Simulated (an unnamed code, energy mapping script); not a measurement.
# MnI: J from the energies of magnetic orders

Wanted: the magnetic order of MnI, its couplings and an estimate of its ordering temperature, by LDA+U (5.2 eV).

Calculated with the unnamed code; LDA with U = 5.2 eV on Mn d, ortho-atomic projectors; plane waves, U on orthogonalised atomic orbitals unless named otherwise, collinear spin, no spin–orbit coupling.

### Step 1. The starting structure

The structure is cubic, space group F-43m (No. 216). Conventional cell: a = 7.375 Å, b = 7.375 Å, c = 7.375 Å, α = 90.00°, β = 90.00°, γ = 90.00°. Nearest to Mn lie 4 I at 3.19 Å. I has 4 Mn at 3.19 Å nearest. invented: CuI (F-43m) with Mn for Cu. Farther neighbours and most contacts between anions are not listed.

As a file:

```cif
data_structure
_symmetry_space_group_name_H-M 'F-43m'
_symmetry_Int_Tables_number 216
_cell_length_a 7.3751
_cell_length_b 7.3751
_cell_length_c 7.3751
_cell_angle_alpha 90.000
_cell_angle_beta 90.000
_cell_angle_gamma 90.000
_cell_volume 401.16
loop_
_atom_site_label
_atom_site_type_symbol
_atom_site_symmetry_multiplicity
_atom_site_Wyckoff_symbol
_atom_site_fract_x
_atom_site_fract_y
_atom_site_fract_z
_atom_site_occupancy
Mn1 Mn 4 d 0.25000 0.25000 0.75000 1
I1 I 4 a 0.00000 0.00000 0.00000 1
```

This cell was built for the study (invented: CuI (F-43m) with Mn for Cu), not taken from an experiment; the compound need not form in this structure.

The cell was relaxed beforehand in the unnamed code under PBE with U = 4.6 eV on Mn d, ortho-atomic projectors, from parallel moments.

A Hubbard U penalises fractional filling of the shell. It raises the cost of virtual hops to the neighbours, so couplings that rest on such hops usually weaken.

### Step 2. Which atoms carry moments

One run in the crystal's own cell, under PBEsol with U = 4.4 eV on Mn d, ortho-atomic projectors, shows which elements keep a moment. Transition or f elements with 0.3 μB or more enter the spin model; moments induced on other atoms do not.

input.yaml

```yaml
crystal:
  lattice:
    - [0.0, 3.687574419, 3.687574419]
    - [3.687574419, 0.0, 3.687574419]
    - [3.687574419, 3.687574419, 0.0]
  atoms:
    - { symbol: Mn, position: [0.25, 0.25, 0.25], spin: 4.5 }
    - { symbol: I, position: [0.0, 0.0, 0.0] }
magnetization:
  spin_polarized: true
kpoints:
  mp_grid: { grid: [6, 6, 6] }
hamiltonian:
  xc: pbesol
  hubbard:
    sites: [{ species: Mn, l: d, u_eff: 4.4 }]
    projectors: ortho-atomic
scf:
  occupations: { method: fermi_dirac, width: 0.05 }
output:
  eigenvalues: true
```

Command:

```sh
> dft run input.yaml --threads 4 --pin off --max-ram 8192MiB --backend cpu --events-out ev --progress --plain --runs-dir out
```

Numbers of over 12 decimals in the logs are rounded to 6 here.

Output:

```text
Engine: dft, aarch64-unknown-linux-gnu
Pseudopotentials: kind: paw
Pseudopotential: Mn, paw, valence charge 15, recommended cutoff 420 eV (normal), Mn.paw
Pseudopotential: I, paw, valence charge 17, recommended cutoff 420 eV (normal), I.paw
Functional definition: PBEsol
  exchange = pbesol_x
  correlation = pbesol_c
Crystal: 2 atoms, lattice volume = 100.289 Å³
Basis set: ecut = 420 eV, 1917 PW (Γ)
Bands: 23, of which v1, the nominal top of the filled ones, is band 16 counted from 1 (15 counted from 0)
Symmetry: 24 space group operations
Space group: F-43m (ITA 216), of the structure as read, at distance tolerance 4.6e-5 Å
Magnetic group: BNS 216.74 (UNI 1576), of the structure as read, at distance tolerance 4.6e-5 Å
k-points: 16 of 216 (time reversal used)
Non-local potential: Mn, projectors of the file, l = 0: 3, l = 1: 2, l = 2: 3, l = 3: 1
Non-local potential: I, projectors of the file, l = 0: 2, l = 1: 2, l = 2: 2, l = 3: 2
PAW form: soft (Blöchl's): semilocal exchange-correlation on the pseudo side does not see the compensation charge
PAW frozen core: Mn, regenerated for the run's functional, and the local potential with it (the file was generated under x = pbe(κ = 0.804, μ = 0.219515), c = pbe(β = 0.066725))
PAW frozen core: I, regenerated for the run's functional, and the local potential with it (the file was generated under x = pbe(κ = 0.804, μ = 0.219515), c = pbe(β = 0.066725))
PAW one-centre angular grid: Mn, 590 points (default); XC on 64 Gauss nodes
PAW one-centre angular grid: I, 590 points (default); XC on 64 Gauss nodes
Initial density: superposition of atomic densities (chi_scale 0.1, normalization cell, long waves kept (reshape's long-wave potential 0.00 eV rms))
Starting moments: Σ|m| = 4.5 μB on 1 of 2 sites
Initial wavefunctions: pseudopotential atomic-orbital guess
Functional: x = pbesol(κ = 0.804, μ = 0.123457), c = pbesol(β = 0.046)
SCF iter   1: F=—  HF=-11304.105684 eV  |F-HF|=—  |Δ(HF+E_count)|=         —  Δρ=2.27e-1 (↑6.37e-2 ↓2.27e-1)  dr2=1.10e2  dr2_m=6.81e0  M=1.993 μB ∫|m|=2.081 μB  β_m=0.30  ethr=3.10e-3  ⟨swp⟩=6.6  Hψ=3500  notcnv=0
preconditioner: auto → none  [metal: Δε(μ)=0.014 eV  Ē_g=8.866 eV  σ=0.050 eV  W_gap=0.07  n_scr=14 (ndim 8)  ℏωp=13.9 eV  f_vac=0.260  D(μ)=12.30/eV (n_scr^D=168)  sad-step TF]
SCF iter   2: F=—  HF=-11298.621861 eV  |F-HF|=—  |Δ(HF+E_count)|=    5.48e0  Δρ=6.72e-2 (↑3.40e-2 ↓6.72e-2)  dr2=4.17e0  dr2_m=9.10e-1  M=5.332 μB ∫|m|=5.332 μB  β_m=1.00  ethr=3.10e-3  ⟨swp⟩=4.0  Hψ=2156  notcnv=0  defer=30
SCF iter   3: F=—  HF=-11298.104601 eV  |F-HF|=—  |Δ(HF+E_count)|=   5.17e-1  Δρ=2.91e-2 (↑1.71e-2 ↓2.91e-2)  dr2=1.37e0  dr2_m=6.33e-2  M=5.769 μB ∫|m|=5.770 μB  β_m=1.00  ethr=3.10e-3  ⟨swp⟩=4.1  Hψ=1904  notcnv=0  defer=25
[...]
SCF iter   7: F=—  HF=-11298.581737 eV  |F-HF|=—  |Δ(HF+E_count)|=   3.20e-2  Δρ=5.45e-4 (↑2.51e-4 ↓5.45e-4)  dr2=1.40e-4  dr2_m=9.48e-5  M=5.862 μB ∫|m|=5.864 μB  β_m=0.72  ethr=4.69e-5  ⟨swp⟩=2.1  Hψ=1410  notcnv=0  defer=25
SCF iter   8: F=—  HF=-11298.581779 eV  |F-HF|=—  |Δ(HF+E_count)|=   4.22e-5  Δρ=7.06e-5 (↑4.80e-5 ↓7.06e-5)  dr2=3.12e-5  dr2_m=6.12e-7  M=5.862 μB ∫|m|=5.864 μB  β_m=0.66  ethr=4.39e-7  ⟨swp⟩=2.0  Hψ=1424  notcnv=0  defer=25
SCF iter   9: F=—  HF=-11298.581771 eV  |F-HF|=—  |Δ(HF+E_count)|=   8.49e-6  Δρ=4.76e-5 (↑4.76e-5 ↓1.01e-5)  dr2=1.90e-6  dr2_m=6.61e-7  M=5.862 μB ∫|m|=5.864 μB  β_m=0.61  ethr=9.74e-8  ⟨swp⟩=2.9  Hψ=1236  notcnv=0  defer=25
iter 10 did not close the SCF: its close was put off for a magnetic moment that had not settled (scf_convergence_deferred on its scf_iter line)
SCF iter  10: F=-11298.581770 eV  HF=-11298.581770 eV  |F-HF|=1.84e-8  |Δ(HF+E_count)|=   4.71e-7  Δρ=1.44e-5 (↑1.44e-5 ↓5.40e-6)  dr2=9.03e-8  dr2_m=8.34e-8  M=5.862 μB ∫|m|=5.864 μB  β_m=0.81  ethr=3.13e-10  ⟨swp⟩=5.8  Hψ=3316  notcnv=0
SCF iter  11: F=-11298.581770 eV  HF=-11298.581770 eV  |F-HF|=8.33e-10  |Δ(HF+E_count)|=   5.66e-8  Δρ=7.70e-7 (↑7.70e-7 ↓7.29e-7)  dr2=4.46e-10  dr2_m=4.48e-10  M=5.862 μB ∫|m|=5.864 μB  ethr=2.82e-10  ⟨swp⟩=1.4  Hψ=2069  notcnv=0
SCF 1 converged in 11 iterations: F = -11298.581770 eV  dr2 = 4.46e-10
[...]
SCF converged after 11 iterations
Magnetization: 5.8617 μB (18.9308 up, 13.0692 down)
Absolute magnetization: 5.8635 μB (∫|ρ↑−ρ↓|, with the PAW one-centre terms)
Spin contamination: 0.0123 ħ² per cell (⟨S²⟩ above its minimum at these occupations)
Per-site moments (μB) at R_I (Å): [(5.194578, 1.317332), (0.145101, 1.317332)]
Free energy (F): -11298.581770 eV
Harris-Foulkes:  -11298.581770 eV  (|F-HF|=8.33e-10)
Internal energy: -11298.576069 eV  (E = F + TS)
E sigma→0 (E₀):  -11298.578920 eV
Entropy (-TS):   -0.005701 eV (-2.851 meV/atom)
Fermi energy:    4.310667 eV
--- Per-component energies (eV) ---
  E_band       = -881.266086
  E_kinetic    = 479.762245
  E_local      = -5468.668798  (includes V_loc(G=0)·N_el)
  E_nonlocal   = 165.018519
  E_hartree    = 2469.772003
  E_xc         = -233.485476
  E_vxc        = -264.766043  (∫ρ·V_xc dr)
  E_hubbard    = 0.148868  (on-site DFT+U / exact-exchange correction)
  E_vhub       = -10.838539  (the Hubbard potential's part of the band-sum identity)
  E_paw        = -6011.844321  (= ΣΔE_a)
  E_vpaw       = -721.316728  (= ΣTr[D̂ρ^β])
  E_aug_tail   = 0.000030  (compensation charges beyond the density's cutoff)
  E_ewald      = -2699.860932
  E_core_change = 0.581792  (= ΣΔE_core)
  E_smearing   = -0.005701  (= −TS)
  E_closure    = 0.000000  (closes the sum)
  Σ components = -11298.581770   (vs F -11298.581770, Δ=0.00e0)
--- Band table (eV; the first three rows and the last of 32) ---
  k-point 0 ↑: bands = [... 12 lower, -3.4174, -3.2608, -3.2608, 1.0078, 1.0078, 1.0078, 1.7760, 6.4742, ... 3 higher]
  k-point 1 ↑: bands = [... 12 lower, -3.3802, -3.2611, -3.2611, 0.1926, 0.9277, 0.9277, 2.5524, 6.2604, ... 3 higher]
  k-point 2 ↑: bands = [... 12 lower, -3.2761, -3.2567, -3.2567, -0.6757, 0.7775, 0.7775, 3.1455, 6.5505, ... 3 higher]
  k-point 15 ↓: bands = [... 12 lower, 0.3609, 5.3325, 5.4272, 5.6723, 5.7361, 5.8511, 6.2781, 6.7717, ... 3 higher]
Occupation matrices written to <dir>
```

It took 3 s on 4 threads of Arm Neoverse V1, shared host; peak memory 0.43 GiB; 11 s of CPU time.

Spin moment in the sphere by atom:

```
atom  spin moment in the sphere (μB)
 Mn1                            5.19
  I2                            0.15
```

The run ends ferromagnetic; Mn carries the moments.

### Step 3. A run to fix the orbital filling

A corrected shell can settle in several orbital fillings. One parallel run, with an occupation width a fifth wider than the orders use, therefore is to supply the occupation matrices. All orders start from them.

input.yaml, the sections that differ from step 2:

```yaml
kpoints:
  mp_grid: { grid: [9, 9, 9] }
hamiltonian:
  xc: lda
  hubbard:
    sites: [{ species: Mn, l: d, u_eff: 5.2 }]
    projectors: ortho-atomic
scf:
  occupations: { method: fermi_dirac, width: 0.036 }
# crystal, magnetization, output: as in step 2
```

Output:

```text
[...]
Crystal: 2 atoms, lattice volume = 100.289 Å³
Basis set: ecut = 420 eV, 1917 PW (Γ)
Bands: 23, of which v1, the nominal top of the filled ones, is band 16 counted from 1 (15 counted from 0)
Symmetry: 24 space group operations
[...]
k-points: 35 of 729 (time reversal used)
[...]
Starting moments: Σ|m| = 4.5 μB on 1 of 2 sites
[...]
SCF iter   1: F=—  HF=-11199.012336 eV  |F-HF|=—  |Δ(HF+E_count)|=         —  Δρ=1.97e-1 (↑6.10e-2 ↓1.97e-1)  dr2=8.75e1  dr2_m=4.71e0  M=2.538 μB ∫|m|=2.541 μB  β_m=0.30  ethr=3.10e-3  ⟨swp⟩=6.8  Hψ=7794  notcnv=0
[...]
SCF iter  11: F=-11193.876955 eV  HF=-11193.876955 eV  |F-HF|=6.11e-10  |Δ(HF+E_count)|=   3.03e-8  Δρ=8.04e-7 (↑4.95e-7 ↓8.04e-7)  dr2=2.70e-10  dr2_m=2.59e-10  M=5.795 μB ∫|m|=5.795 μB  ethr=9.05e-11  ⟨swp⟩=1.0  Hψ=3899  notcnv=0
SCF 1 converged in 11 iterations: F = -11193.876955 eV  dr2 = 2.70e-10
[...]
SCF converged after 11 iterations
an eigenvalue changed by more than its tolerance at an iteration that met the thresholds in force, so the SCF went on 1 time: the last check found none over its tolerance
Magnetization: 5.7946 μB (18.8973 up, 13.1027 down)
Absolute magnetization: 5.7948 μB (∫|ρ↑−ρ↓|, with the PAW one-centre terms)
[...]
Per-site moments (μB) at R_I (Å): [(5.160304, 1.317332), (0.140287, 1.317332)]
Free energy (F): -11193.876955 eV
[...]
Internal energy: -11193.871540 eV  (E = F + TS)
E sigma→0 (E₀):  -11193.874248 eV
Entropy (-TS):   -0.005416 eV (-2.708 meV/atom)
Fermi energy:    4.081031 eV
[...]
--- Band table (eV; the first three rows and the last of 70) ---
  k-point 0 ↑: bands = [... 12 lower, -3.9777, -3.8318, -3.8318, 0.8026, 0.8026, 0.8026, 1.5805, 6.3198, ... 3 higher]
  k-point 1 ↑: bands = [... 12 lower, -3.9610, -3.8321, -3.8321, 0.3269, 0.7654, 0.7654, 2.0475, 6.1604, ... 3 higher]
  k-point 2 ↑: bands = [... 12 lower, -3.9116, -3.8316, -3.8316, -0.3297, 0.6748, 0.6748, 2.6278, 6.0573, ... 3 higher]
  k-point 34 ↓: bands = [... 12 lower, 0.2093, 5.2122, 5.3036, 5.4771, 5.6447, 5.7704, 5.8780, 6.8561, ... 3 higher]
Occupation matrices written to <dir>
```

Run time: 7.1 s. Hardware: 4 threads; peak memory 0.52 GiB.

Numbers from this step:

```yaml
final_state: ferromagnetic
electrons_in_the_corrected_shells: 5.058 e
largest_moment: 5.16 μB
```

### Step 4. Parallel start in cell A (4 atoms)

Each cell gets its own parallel run on the same mesh, so that most of the mesh error cancels in the differences.

input.yaml

```yaml
crystal:
  lattice:
    - [0.0, -3.687574419, -3.687574419]
    - [0.0, 3.687574419, -3.687574419]
    - [7.375148838, 0.0, 0.0]
  atoms:
    - { symbol: Mn, position: [0.0, 0.5, 0.75], spin: 4.5 }
    - { symbol: Mn, position: [0.5, 0.0, 0.25], spin: 4.5 }
    - { symbol: I, position: [0.5, 0.5, 0.5] }
    - { symbol: I, position: [0.0, 0.0, 0.0] }
magnetization:
  spin_polarized: true
kpoints:
  mp_grid: { grid: [7, 7, 5] }
hamiltonian:
  xc: lda
  hubbard:
    sites:
      - { species: Mn, l: d, u_eff: 5.2 }
      - { site: 0, l: d, u_eff: 5.2, starting_ns: [{ spin: up, occupation_matrix: mn1_major }, { spin: down, occupation_matrix: mn1_minor }] }
      - { site: 1, l: d, u_eff: 5.2, starting_ns: [{ spin: up, occupation_matrix: mn1_major }, { spin: down, occupation_matrix: mn1_minor }] }
    projectors: ortho-atomic
    occupation_matrices:
      mn1_major:
        matrix:
          - [0.999, 0.0, 0.0, 0.0, 0.0]
          - [0.0, 0.999, 0.0, 0.0, 0.0]
          - [0.0, 0.0, 0.999, 0.0, 0.0]
          - [0.0, 0.0, 0.0, 0.999, 0.0]
          - [0.0, 0.0, 0.0, 0.0, 0.999]
      mn1_minor:
        matrix:
          - [0.004, 0.0, 0.0, 0.0, 0.0]
          - [0.0, 0.018, 0.0, 0.0, 0.0]
          - [0.0, 0.0, 0.018, 0.0, 0.0]
          - [0.0, 0.0, 0.0, 0.004, 0.0]
          - [0.0, 0.0, 0.0, 0.0, 0.018]
scf:
  occupations: { method: fermi_dirac, width: 0.03 }
output:
  eigenvalues: true
  write_density: true
  write_potential: true
  elf: true
  volumetric_format: npy
```

Output:

```text
[...]
Crystal: 4 atoms, lattice volume = 200.578 Å³
Basis set: ecut = 420 eV, 3881 PW (Γ)
Bands: 44, of which v1, the nominal top of the filled ones, is band 32 counted from 1 (31 counted from 0)
Symmetry: 16 space group operations
[...]
k-points: 30 of 245 (time reversal used)
[...]
Starting moments: Σ|m| = 9 μB on 2 of 4 sites
[...]
SCF iter   1: F=—  HF=-22397.103264 eV  |F-HF|=—  |Δ(HF+E_count)|=         —  Δρ=1.57e-1 (↑5.82e-2 ↓1.57e-1)  dr2=1.22e2  dr2_m=4.81e0  M=6.730 μB ∫|m|=6.730 μB  β_m=0.30  ethr=3.10e-3  ⟨swp⟩=8.1  Hψ=11025  notcnv=0
[...]
SCF iter  11: F=-22387.751799 eV  HF=-22387.751799 eV  |F-HF|=6.40e-10  |Δ(HF+E_count)|=   1.97e-8  Δρ=1.49e-6 (↑1.49e-6 ↓1.12e-6)  dr2=6.52e-9  dr2_m=2.17e-9  M=11.543 μB ∫|m|=11.544 μB  ethr=1.56e-10  ⟨swp⟩=12.4  Hψ=10192  notcnv=0
SCF 1 converged in 11 iterations: F = -22387.751799 eV  dr2 = 6.52e-9
[...]
SCF converged after 11 iterations
Magnetization: 11.5433 μB (37.7716 up, 26.2284 down)
Absolute magnetization: 11.5437 μB (∫|ρ↑−ρ↓|, with the PAW one-centre terms)
[...]
Per-site moments (μB) at R_I (Å): [(5.152236, 1.317332), (5.152236, 1.317332), (0.134686, 1.317332), (0.134686, 1.317332)]
Free energy (F): -22387.751799 eV
[...]
Internal energy: -22387.744278 eV  (E = F + TS)
E sigma→0 (E₀):  -22387.748039 eV
Entropy (-TS):   -0.007520 eV (-1.880 meV/atom)
Fermi energy:    4.076479 eV
[...]
--- Specified on-site occupations, and those of the state reported ---
  electrons in the specified blocks: 10.1140 specified, 10.1164 found
  site 0 (l=d) ↑: largest change of an orbital's occupation 0.0006; electrons 4.9950 specified, 4.9967 found; spectral distance 0.0009
[...]
site 1 (l=d) ↓: largest change of an orbital's occupation 0.0004; electrons 0.0620 specified, 0.0615 found; spectral distance 0.0007
[...]
--- Band table (eV; the first three rows and the last of 60) ---
  k-point 0 ↑: bands = [... 28 lower, -3.8089, -3.7659, -1.1599, 0.0662, 0.0662, 0.8014, 0.8014, 0.8016, ... 8 higher]
  k-point 1 ↑: bands = [... 28 lower, -3.8111, -3.7894, -1.0455, 0.1294, 0.1294, 0.3520, 0.7221, 0.7221, ... 8 higher]
  k-point 2 ↑: bands = [... 28 lower, -3.8235, -3.8166, -0.7243, -0.2412, 0.3004, 0.3004, 0.5255, 0.5255, ... 8 higher]
  k-point 29 ↓: bands = [... 28 lower, 5.2333, 5.2806, 5.4997, 5.5086, 5.6373, 5.6413, 5.7475, 5.7605, ... 8 higher]
Occupation matrices written to <dir>
```

It took 23 s on 4 threads; peak memory 0.76 GiB; 84 s of CPU time.

Spin moment in the sphere by atom:

| atom | spin moment in the sphere (μB) |
| --- | --- |
| Mn1 | 5.15 |
| Mn2 | 5.15 |
| I3 | 0.13 |
| I4 | 0.13 |

The run ends ferromagnetic.

Spin density in the ac plane of the conventional cell at fractional y = 0.000, with atoms of I within 0.2 Å of it.

Ten even steps from '_' (-0.31 × 1e-2 e/Å³) to '@' (1.98 × 1e-2 e/Å³), each cell a mean:
```
::**@@++::::::::............::::::--##@@--
%%@@##==::::::::::......::::::::::--++%%@@
%%**==----------::::....::------------++##
==------==++++==--::::::::--==++++==------
::::--==++**++==--::::::::--++****++--::::
::::--==++**++==--::::::::--++****++--::::
::::--==++++==--------------==++++==--::::
..::::----------==**%%##++------------::..
....::::::::::==##@@@@@@%%++--::::::::::..
......::::::::++@@**::--@@##--::::::......
........::::::**@@++__::@@%%==::::::......
....::::::::::++%%%%++**@@**--::::::::....
..::::::--------**%%@@@@##==--------::::..
..::::--======----==**++==----======--::::
::::--==++++++==--::::::::--==++++++--::::
::::--==++**++==--::::::::--++****++--::::
::::--==++++++==--::::::::--++++++==--::::
++==----======--::::..::::--======----==++
@@%%++--------::::::....::::--------==##@@
++%%%%==::::::::::........::::::::--**@@**
__++@@++::::::..............::::::==%%@@::
```
Columns run along a (7.4 Å), rows up along c (7.4 Å), edges of the conventional cell, whose origin can differ from the input's. Atoms in or near the plane, at fractional coordinates: I at (0.50, 0.50), I at (0.00, 0.00).

ELF in the ac plane of the conventional cell at fractional y = 0.000, with atoms of I within 0.2 Å of it. It is the smooth field of the valence electrons, not physical close to the nuclei.

Ten even steps from '_' (0.00) to '@' (0.70), each cell a mean:
```
--++%%@@%%==..________________::**@@@@##--
**%%@@@@##--..________________::++@@@@%%##
@@@@@@%%++::..______________....--##@@@@@@
@@@@%%++--......__________......::==##@@@@
##**==::..........::::::::........::--++**
::::..........::==**##**++--::........::::
______......::++%%@@@@@@@@**==::......____
________..::++%%@@@@@@@@@@@@**--....______
________..--##@@@@%%**##%%@@@@++::________
________..==%%@@%%++--==##@@@@**::________
________..==@@@@%%====--**@@@@##::________
________..==%%@@@@**==++%%@@@@**::________
________..::**@@@@@@%%%%@@@@%%==..________
________..::--##@@@@@@@@@@%%++::....______
............::==**%%@@%%##++::............
====::::......::::======--::........::--==
%%%%**--::........................--++##%%
@@@@@@##--::..______________....::++%%@@@@
%%@@@@@@**::..________________..==%%@@@@%%
==**@@@@%%==..________________::**@@@@%%++
++==%%@@%%==..________________::##@@@@**--
```
Columns run along a (7.4 Å), rows up along c (7.4 Å), edges of the conventional cell, whose origin can differ from the input's. Atoms in or near the plane, at fractional coordinates: I at (0.50, 0.50), I at (0.00, 0.00).

(Continued in part 2 of 3.)

[Logs and program files are shortened in this print: banners, set-up blocks, solver, clock and traceback lines can be left out without a mark of their own.]

[Logs are printed without paths, hosts, clocks, repeated set-up lines and the standing remarks that a program may print on its own settings, such as how far it seeks lower states.]

[Hosts, paths, dates, database ids (printed as entryN), source tags and the programs' standing remarks are cut or masked in the printed files.]

[Where a cell is said to come from a database of computed structures, the database is the Materials Project.]
